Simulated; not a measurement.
Cartesian coordinates (Å):
```xyz
9

Zr     0.0707    -0.1192     0.0192
O     -0.8835    -0.5447    -1.6149
H     -1.3840    -0.7341    -2.4183
O     -0.4055    -1.3938     1.4017
H     -0.6674    -2.0123     2.0951
O      1.9806    -0.2057    -0.3084
H      2.9271    -0.2872    -0.4794
O     -0.4097     1.6690     0.5972
H     -0.6080     2.5650     0.8968
```
Charge 0, spin multiplicity 1.

Computed with frozen-core CCSD(T)/def2-TZVPP // BP86-D3(BJ)/def2-SVP.

```json
{
  "HF energy": "-348.72607 Ha",
  "MP2 correlation energy": "-1.32405 Ha"
}
```

Estimate the CCSD correlation energy, the (T) correction, the total energy and the T1 diagnostic.


```json
{
 "CCSD correlation energy": "-1.32104 Ha",
 "(T) correction": "-0.05211 Ha",
 "CCSD(T) total energy": "-350.09922 Ha",
 "T1 diagnostic": "0.017"
}
```
